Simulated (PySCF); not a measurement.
Gas-phase reaction: 2 InCl + H2 ⇌ InH + InHCl2

Method: PySCF energies (xtb for GFN2) plus ideal-gas RRHO corrections (1 bar). † marks an energy on the PBE0/def2-TZVP geometry and frequencies; other levels use their own. MP2 and CCSD(T) freeze the core. All species are closed-shell singlets. B3LYP is the form with VWN-RPA correlation. In: scalar-relativistic def2 core potential, no spin-orbit coupling. InH, InHCl2: computed as isolated molecules; such fragments, hydroxides, amides, oligomers or adducts are transient or little studied in the gas. MP2 isn't extrapolated to the basis-set limit; its ΔH°(298 K) is 129.2 kJ in def2-SVP and 169.1 kJ in def2-TZVPP. CCSD(T) isn't extrapolated to the basis-set limit; its ΔH°(298 K) is 133.9 kJ in def2-SVP and 149.7 kJ in def2-TZVPP. The harmonic model lacks anharmonicity and excited electronic states, which grow with temperature; levels with a mode under 35 cm⁻¹ are left out. Soft modes under 120 cm⁻¹ make the harmonic entropy rough for InHCl2.

```tsv
level	ΔE electronic, kJ	ΔH°(298 K), kJ	ΔS°(298 K), J/K	ΔG°(600 K), kJ
B3LYP/def2-TZVP†	186	182	-106	246
BLYP/def2-TZVP†	204	200	-106	264
CCSD(T)/def2-SVP†	138	134	-106	198
CCSD(T)/def2-TZVPP†	154	150	-106	214
GFN2-xTB	195	190	-102	251
M06-2X/def2-TZVP†	164	160	-106	224
MP2/def2-SVP†	133	129	-106	193
PBE0/def2-TZVP	157	153	-106	217
r2SCAN/def2-TZVP†	159	155	-106	219
ωB97X-V/def2-TZVP†	141	137	-106	200
```
ΔH° is lowest at MP2/def2-SVP† and highest at BLYP/def2-TZVP†. No reference value is set beside these.
